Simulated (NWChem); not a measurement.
```json
[
 {"": "A", "SMILES": "S[SiH3]", "formula": "SiH4S", "geometry optimised at": "PBE0-D3(BJ)/def2-TZVP"},
 {"": "B", "SMILES": "C=C(F)Br", "formula": "C2H2BrF", "geometry optimised at": "PBE0/def2-SVP"},
 {"": "C", "SMILES": "C1(=C)O[SiH2]C1", "formula": "C3H6OSi", "geometry optimised at": "PBE0/def2-SVP"},
 {"": "D", "SMILES": "C=C=C[SiH3]", "formula": "C3H6Si", "geometry optimised at": "B3LYP/6-31G* (spherical d)"}
]
```

**Question.** Rank by solvation free energy in water, lowest first, as NWChem gives it at PBE0/6-31G* with SMD on gas-phase geometries. Flexible species stand in one conformer each, which need not be the lowest.

**Answer.** C (-1.5 kcal/mol), A (-0.3 kcal/mol), B (0.8 kcal/mol), D (1.9 kcal/mol)
